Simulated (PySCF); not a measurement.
Gas-phase reaction: C4H10 (isobutane) + 2 CH3OH ⇌ 2 C2H5OH + C2H6

Method: PySCF energies plus ideal-gas RRHO corrections (1 bar). 'Table' is the NASA 1993 thermochemical table (part measured, part estimated). S°(298 K) at PBE0/def2-TZVP differs from the NASA 1993 table for C2H5OH (-11 J/mol/K); whether the harmonic model or the table's entry is off was not settled. † marks an energy on the PBE0/def2-TZVP geometry and frequencies; other levels use their own. MP2 and CCSD(T) freeze the core. All species are closed-shell singlets. No R ln 2 is added for the mirror-image form of C2H5OH. MP2 isn't extrapolated to the basis-set limit; its ΔH°(298 K) is -17.8 kJ in def2-SVP and -14.3 kJ in def2-TZVPP. CCSD(T) isn't extrapolated to the basis-set limit. The harmonic model lacks anharmonicity and excited electronic states, which grow with temperature; levels with a mode under 35 cm⁻¹ are left out. Internal rotation in C4H10 (isobutane), CH3OH, C2H5OH, C2H6 is treated as a harmonic vibration of one conformer, which makes the entropy rough.

```tsv
level	ΔH°(298 K), kJ	minus table	ΔG°(1800 K), kJ
table	-16.9	-	-45.0
CCSD(T)/def2-SVP†	-19.1	-2.2	-12.9
MP2/def2-TZVPP†	-14.3	2.6	-8.1
PBE0/def2-TZVP	-24.3	-7.4	-18.0
LDA/def2-TZVP†	-23.6	-6.7	-17.4
ωB97M-V/def2-TZVP†	-19.8	-2.9	-13.6
```
